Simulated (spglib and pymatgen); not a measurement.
## DyCdGa structure problem

Space group P-62m (No. 189); a = b = 7.1979 Å, c = 4.3787 Å, α = β = 90.00°, γ = 120.00°

| atom | site | symmetry | x | y | z |
|---|---|---|---|---|---|
| Dy | 3g | m2m | 0.4236 | 0.4236 | 0.5000 |
| Cd | 3f | m2m | 0.0000 | 0.2492 | 0.0000 |
| Ga | 2c | -6.. | 0.3333 | 0.6667 | 0.0000 |
| Ga | 1b | -62m | 0.0000 | 0.0000 | 0.5000 |

List the strongest reflections for Cu Kα radiation (λ = 1.54184 Å).

Simulated powder pattern, Cu Kα, λ = 1.54184 Å (kinematic, ideal powder, no thermal factors, no anomalous dispersion; the 30 strongest lines at most, above 1 %, up to 2θ = 90°):

| 2θ (°) | d (Å) | I/Imax (%) | hkl |
|---|---|---|---|
| 24.74 | 3.599 | 3.3 | (1 1 -2 0) |
| 24.85 | 3.583 | 5.8 | (1 0 -1 1) |
| 28.64 | 3.117 | 12 | (2 0 -2 0) |
| 32.20 | 2.780 | 98 | (1 1 -2 1) |
| 35.35 | 2.539 | 100 | (2 0 -2 1) |
| 38.20 | 2.356 | 52 | (2 1 -3 0) |
| 41.23 | 2.189 | 32 | (0002) |
| 43.56 | 2.078 | 15 | (3 0 -3 0) |
| 43.62 | 2.075 | 11 | (2 1 -3 1) |
| 50.73 | 1.799 | 3.4 | (2 2 -4 0) |
| 50.97 | 1.792 | 5.3 | (2 0 -2 2) |
| 52.96 | 1.729 | 14 | (3 1 -4 0) |
| 57.29 | 1.608 | 25 | (3 1 -4 1) |
| 57.46 | 1.604 | 31 | (2 1 -3 2) |
| 59.30 | 1.558 | 4.5 | (4 0 -4 0) |
| 61.53 | 1.507 | 11 | (3 0 -3 2) |
| 69.05 | 1.360 | 3.6 | (4 1 -5 0) |
| 69.10 | 1.359 | 22 | (3 2 -5 1) |
| 69.25 | 1.357 | 12 | (3 1 -4 2) |
| 69.50 | 1.353 | 10 | (1 1 -2 3) |
| 71.36 | 1.322 | 13 | (2 0 -2 3) |
| 72.80 | 1.299 | 6.9 | (4 1 -5 1) |
| 74.78 | 1.270 | 4.4 | (4 0 -4 2) |
| 76.39 | 1.247 | 3.8 | (5 0 -5 0) |
| 79.97 | 1.200 | 4.5 | (3 3 -6 0) |
| 80.02 | 1.199 | 4.7 | (5 0 -5 1) |
| 83.71 | 1.155 | 4.3 | (4 1 -5 2) |
| 85.33 | 1.138 | 3.4 | (4 2 -6 1) |
| 87.46 | 1.115 | 8.0 | (3 1 -4 3) |
| 89.54 | 1.095 | 3.5 | (0004) |

The structure is the DFT-relaxed one (GGA, GGA+U or r2SCAN) of Materials Project entry mp-1079242. By spglib and pymatgen, symprec 0.01 Å.
